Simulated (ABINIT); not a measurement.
Worked example: self-consistent single point of RuPt (P1, 2 atoms in the cell) in ABINIT

Level of theory: PBEsol, norm-conserving pseudopotentials (PseudoDojo nc-sr-04 PBEsol standard) (plane waves; ABINIT 10.0.3).

This input was run:

```
# RuPt, PseudoDojo nc-sr-04 PBEsol standard
pp_dirpath "./"
pseudos "Ru.upf, Pt.upf"
acell 5.1898115478 5.1898115478 7.3980321135
rprim
         1.0000000000    0.0000000000    0.0000000000
         0.0000000000    1.0000000000    0.0000000000
         0.0000000000    0.0000000000    1.0000000000
natom 2
ntypat 2
znucl 44 78
typat 1 2
xcart
         5.0811420838    0.0118587194    0.0151141796
         2.7035752379    2.5830470545    3.6839018771
ecut 1143 eV
occopt 3
tsmear 0.1 eV
nband 23
kptopt 1
ngkpt 9 9 6
nshiftk 1
shiftk 0 0 0
nstep 80
tolvrs 1.0e-12
prtwf 0
prtden 0
```

The program printed (abridged):

```
 Symmetries : space group P1 (#  1); Bravais aP (primitive triclinic)

 -outvars: echo values of preprocessed input variables --------
            acell      5.1898115478E+00  5.1898115478E+00  7.3980321135E+00 Bohr
             ecut      4.20044789E+01 Hartree
              ixc     -116133
         kptrlatt        9    0    0      0    9    0      0    0    6
          kptrlen      4.43881927E+01
            natom           2
            nband          23
            ngfft          32      32      45
             nkpt         244
            nstep          80
             nsym           1
           ntypat           2
           occopt           3
          spgroup           1
           tolvrs      1.00000000E-12
           tsmear      3.67493254E-03 Hartree
            typat      1  2
             xred      9.7906100000E-01  2.2850000026E-03  2.0429999989E-03
                       5.2093900000E-01  4.9771500000E-01  4.9795699999E-01
            znucl       44.00000   78.00000

== DATASET  1 ==================================================================

 Real(R)+Recip(G) space primitive vectors, cartesian coordinates (Bohr,Bohr^-1):
 R(1)=  5.1898115  0.0000000  0.0000000  G(1)=  0.1926852  0.0000000  0.0000000
 R(2)=  0.0000000  5.1898115  0.0000000  G(2)=  0.0000000  0.1926852  0.0000000
 R(3)=  0.0000000  0.0000000  7.3980321  G(3)=  0.0000000  0.0000000  0.1351711
 Unit cell volume ucvol=  1.9925966E+02 bohr^3
 Angles (23,13,12)=  9.00000000E+01  9.00000000E+01  9.00000000E+01 degrees

 getcut: wavevector=  0.0000  0.0000  0.0000  ngfft=  32  32  45
         ecut(hartree)=     42.004   => boxcut(ratio)=   2.03856

12 -116133 2 -1 1584                          pspcod,pspxc,lmax,lloc,mmax
     nproj     2     2     2     0

12 -116133 3 -1 1358                          pspcod,pspxc,lmax,lloc,mmax
     nproj     2     2     2     2

   1.59065873E+03                                ecore*ucvol(ha*bohr**3)

_setup2: Arith. and geom. avg. npw (full set) are    2590.603    2590.589

--- !BeginCycle
solver: {iscf: 7, nstep: 80, nline: 4, wfoptalg: 0, }
tolerances: {tolvrs: 1.00E-12, }
...

     iter   Etot(hartree)      deltaE(h)  residm     vres2
 ETOT  1  -231.38179946131    -2.314E+02 2.992E-01 4.094E+02
 ETOT  2  -231.26079448862     1.210E-01 1.158E-01 1.995E+03
 ETOT  3  -231.47564139179    -2.148E-01 3.063E-02 5.925E+02
 ETOT  4  -231.57290552455    -9.726E-02 2.989E-02 5.471E+00
 ETOT  5  -231.57365132660    -7.458E-04 8.224E-03 2.233E-01
 ETOT  6  -231.57368719150    -3.586E-05 7.456E-03 2.628E-04
 ETOT  7  -231.57368722674    -3.525E-08 5.732E-03 1.461E-04
 ETOT  8  -231.57368724888    -2.213E-08 4.329E-03 8.095E-07
 ETOT  9  -231.57368724905    -1.710E-10 3.232E-03 1.563E-08
 ETOT 10  -231.57368724905    -1.847E-12 1.634E-03 1.122E-08
 ETOT 11  -231.57368724905    -1.592E-12 2.076E-03 1.381E-11
 ETOT 12  -231.57368724905     8.527E-14 7.742E-04 8.605E-13

 At SCF step   12       vres2   =  8.60E-13 < tolvrs=  1.00E-12 =>converged.

 Cartesian components of stress tensor (hartree/bohr^3)
  sigma(1 1)=  3.81009552E-04  sigma(3 2)= -1.61327302E-06
  sigma(2 2)=  3.73423231E-04  sigma(3 1)=  1.42491429E-05
  sigma(3 3)=  3.65855581E-04  sigma(2 1)=  6.60836594E-06

 ----iterations are completed or convergence reached----

 reduced coordinates (array xred) for    2 atoms
       0.979061000000      0.002285000003      0.002042999999
       0.520939000000      0.497714999997      0.497956999994
 cartesian forces (eV/Angstrom) at end:
    1      0.61075441516362    -0.06696133850568    -0.13562325531662
    2     -0.61075441516362     0.06696133850568     0.13562325531662
 frms,max,avg= 3.6327145E-01 6.1075442E-01   6.643E-07  2.556E-07 -9.182E-07 e/A
 length scales=  5.189811547800  5.189811547800  7.398032113500 bohr
              =  2.746329987973  2.746329987973  3.914869982881 angstroms
 Fermi (or HOMO) energy (hartree) =   0.60364   Average Vxc (hartree)=  -0.53458
 Eigenvalues (hartree) for nkpt= 244  k points:
 kpt#   1, nband= 23, wtk=  0.00206, kpt=  0.0000  0.0000  0.0000 (reduced coord)
  -3.04208   -2.07188   -1.35576   -1.34954   -1.34926   -0.97003   -0.96077   -0.96065
   0.25629    0.35524    0.36397    0.47350    0.47668    0.48715    0.55024    0.56287
   0.63635    0.64287    0.64730    0.68364    0.99368    1.04417    1.04923
      occupation numbers for kpt#   1
   2.00000    2.00000    2.00000    2.00000    2.00000    2.00000    2.00000    2.00000
   2.00000    2.00000    2.00000    2.00000    2.00000    2.00000    2.00000    1.99997
   0.00027    0.00005    0.00001    0.00000    0.00000    0.00000    0.00000
 prteigrs : prtvol=0 or 1, do not print more k-points.

--- !EnergyTerms
comment             : Components of total free energy in Hartree
kinetic             :  6.97222783159875E+01
hartree             :  3.40137695126943E+01
xc                  : -4.05733251129716E+01
Ewald energy        : -1.80286587368674E+02
psp_core            :  7.98284370194708E+00
local_psp           : -1.37980954049529E+02
non_local_psp       :  1.55519866481765E+01
internal            : -2.31569988352370E+02
'-kT*entropy'       : -3.69889668074948E-03
total_energy        : -2.31573687249051E+02
total_energy_eV     : -6.30144049560950E+03
band_energy         : -1.56657048501631E+01
...

-Cartesian components of stress tensor (GPa)         [Pressure= -1.0987E+01 GPa]
- sigma(1 1)=  1.12096861E+01  sigma(3 2)= -4.74641230E-02
- sigma(2 2)=  1.09864889E+01  sigma(3 1)=  4.19224187E-01
- sigma(3 3)=  1.07638410E+01  sigma(2 1)=  1.94424806E-01

 Calculation completed.
```

The run converged in 12 iterations.

The starting cell comes from a database of computed structures (which also holds hypothetical and non-ambient phases and stackings), without a prior relaxation at this level. Its atoms were displaced at random from the sites of space group no. 123. Spin polarisation is off. With a pressure of about -11 GPa the cell is away from its equilibrium volume at this level.

Cost on one core of a shared machine: roughly 6 min.
